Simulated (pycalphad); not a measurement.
All values are pycalphad results on the COST 507 light-alloy database (1999) (1 atm), not direct measurements. No gas phase is included, though pure Al would boil below 3050 K. These are 1990s assessments: newer ones move some temperatures and phases. Diffusion is slow at the low end, where real alloys seldom reach equilibrium.

Molar enthalpy of Al-95.05Ta (wt.%) in equilibrium (SER reference):

| T (K) | H (kJ/mol) | phases |
|---|---|---|
| 3050 | 94.24 | liquid |
| 2900 | 88.40 | liquid |
| 2750 | 82.60 | liquid |
| 2700 | 80.68 | liquid |
| 2600 | 73.83 | liquid + bcc |
| 2450 | 64.88 | liquid + bcc |
| 2300 | 56.61 | liquid + bcc |
| 2250 | 36.73 | SIGMA + bcc |
| 2200 | 35.03 | SIGMA + bcc |
| 2150 | 33.36 | SIGMA + bcc |
| 2000 | 28.44 | SIGMA + bcc |
| 1850 | 23.65 | SIGMA + bcc |
| 1700 | 18.96 | SIGMA + bcc |
| 1550 | 14.35 | SIGMA + bcc |
| 1400 | 9.80 | SIGMA + bcc |
| 1250 | 5.30 | SIGMA + bcc |
| 1100 | 0.86 | SIGMA + bcc |
| 950 | -3.55 | SIGMA + bcc |
| 800 | -7.89 | SIGMA + bcc |
| 650 | -12.05 | SIGMA + bcc |
| 500 | -16.08 | SIGMA + bcc |

Cooling from 2700 K to 2250 K, across the freezing range, releases 43.9 kJ/mol, or 312 J/g. The slope is 38 J/(mol K) in the liquid and 34 J/(mol K) just below the solidus, where it includes any heat of precipitation. Liquidus 2697 K, solidus 2270 K. Changes were sought between steps of 50 K, so a narrower field can be missed.

Database names, with the compositions (at.%) that they take in these runs: SIGMA: Ta 72 Al 27.
